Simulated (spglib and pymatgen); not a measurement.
Film: TmTlTe2, R-3m, hexagonal axes (No. 166), a = b = 4.4059 Å, c = 24.3772 Å, α = β = 90.00°, γ = 120.00°.

Substrate: SrTiO3, Pm-3m (No. 221), a = b = c = 3.9127 Å, α = β = γ = 90.00°; face (001).

How well do low-index faces of TmTlTe2 match SrTiO3 (001)? Give a small common cell within about 3 % in length and 1 % in angle.

Several could match; the one computed here: lattice matching after Zur and McGill, cells up to 250 Å², about 3 % in length and 1 % in angle, strain as put on the film; geometry alone, chemistry at the interface ignored.

```json
[
 {"film face": "(001)", "film meshes": "7", "substrate meshes": "8", "area (Å²)": "122.5", "side 1 (Å)": "7.83", "side 2 (Å)": "16.13", "angle (°)": "76.0", "strain 1 (%)": "+2.5", "strain 2 (%)": "+1.6"},
 {"film face": "(100)", "film meshes": "none", "substrate meshes": "–", "area (Å²)": "–", "side 1 (Å)": "–", "side 2 (Å)": "–", "angle (°)": "–", "strain 1 (%)": "–", "strain 2 (%)": "–"},
 {"film face": "(110)", "film meshes": "none", "substrate meshes": "–", "area (Å²)": "–", "side 1 (Å)": "–", "side 2 (Å)": "–", "angle (°)": "–", "strain 1 (%)": "–", "strain 2 (%)": "–"},
 {"film face": "(012)", "film meshes": "2", "substrate meshes": "5", "area (Å²)": "76.5", "side 1 (Å)": "8.75", "side 2 (Å)": "8.75", "angle (°)": "90.0", "strain 1 (%)": "+2.8", "strain 2 (%)": "-0.7"}
]
```

SrTiO3: The structure is the DFT-relaxed one (GGA, GGA+U or r2SCAN) of Materials Project entry mp-5229.

The structure is the DFT-relaxed one (GGA, GGA+U or r2SCAN) of Materials Project entry mp-1008561. Analysis: spglib and pymatgen, 0.01 Å.
